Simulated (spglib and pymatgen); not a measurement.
**CrPb2O5 in C2/m**

Space group C2/m (No. 12); a = 13.976 Å, b = 5.706 Å, c = 7.152 Å, α = γ = 90.00°, β = 114.55°

```json
[
 {"atom": "Cr", "site": "4i", "symmetry": "m", "x": "0.1705", "y": "0.0000", "z": "0.1594"},
 {"atom": "Pb", "site": "4i", "symmetry": "m", "x": "0.4816", "y": "0.0000", "z": "0.2344"},
 {"atom": "Pb", "site": "4i", "symmetry": "m", "x": "0.1429", "y": "0.0000", "z": "0.6109"},
 {"atom": "O", "site": "4h", "symmetry": "2", "x": "0.5000", "y": "0.2477", "z": "0.5000"},
 {"atom": "O", "site": "8j", "symmetry": "1", "x": "0.1476", "y": "0.2330", "z": "0.2710"},
 {"atom": "O", "site": "4i", "symmetry": "m", "x": "0.4050", "y": "0.5000", "z": "0.0912"},
 {"atom": "O", "site": "4i", "symmetry": "m", "x": "0.2959", "y": "0.0000", "z": "0.1993"}
]
```

Task: How many optical modes are there at Γ, of which symmetry, and which show in IR and Raman spectra?

Result: Point group 2/m, 16 atoms in the primitive cell, 48 modes. Γ = 14Ag + 10Bg + 9Au + 15Bu. Acoustic: Au + 2Bu. IR active: 8Au + 13Bu. Raman active: 14Ag + 10Bg. Silent: none. (Labels as in phonopy's character tables, standard setting.)

Structure: Materials Project mp-22373, relaxed with DFT. (spglib and pymatgen; tolerance 0.01 Å.)
